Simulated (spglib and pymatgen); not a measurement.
Simulated powder pattern, Fe Kα, λ = 1.93735 Å (kinematic, ideal powder, no thermal factors, no anomalous dispersion; the 14 strongest lines at most, above 1 %, up to 2θ = 90°):

| 2θ (°) | I/Imax (%) |
|---|---|
| 27.63 | 76 |
| 31.75 | 20 |
| 39.40 | 24 |
| 39.53 | 30 |
| 42.58 | 100 |
| 51.46 | 21 |
| 51.56 | 15 |
| 57.04 | 14 |
| 64.44 | 15 |
| 64.62 | 11 |
| 66.78 | 25 |
| 73.30 | 12 |
| 73.64 | 12 |
| 73.80 | 18 |

Question: To which candidate does the pattern belong?
A) Tl4PbSe3, P4/ncc, origin choice 1 (No. 130), a = b = 8.5551 Å, c = 13.0768 Å, α = β = γ = 90.00°
B) TlCu7S4, P1 (No. 1), a = 3.8390 Å, b = 7.4279 Å, c = 7.4471 Å, α = 86.29°, β = 75.18°, γ = 75.22°
C) Tl5Se2Cl, P4/ncc, origin choice 1 (No. 130), a = b = 8.6840 Å, c = 12.9898 Å, α = β = γ = 90.00°
D) Tl2SeS, Fmmm (No. 69), a = 7.0819 Å, b = 11.4583 Å, c = 11.4933 Å, α = β = γ = 90.00°

Answer: D, Tl2SeS, Fmmm (No. 69), a = 7.0819 Å, b = 11.4583 Å, c = 11.4933 Å, α = β = γ = 90.00°

Other candidates: Tl4PbSe3, DFT-relaxed, Materials Project mp-1195087; TlCu7S4, DFT-relaxed, Materials Project mp-1100995; Tl5Se2Cl, DFT-relaxed, Materials Project mp-28920.

Structure: Materials Project mp-1216595, relaxed with DFT. Analysis: spglib and pymatgen, 0.01 Å.
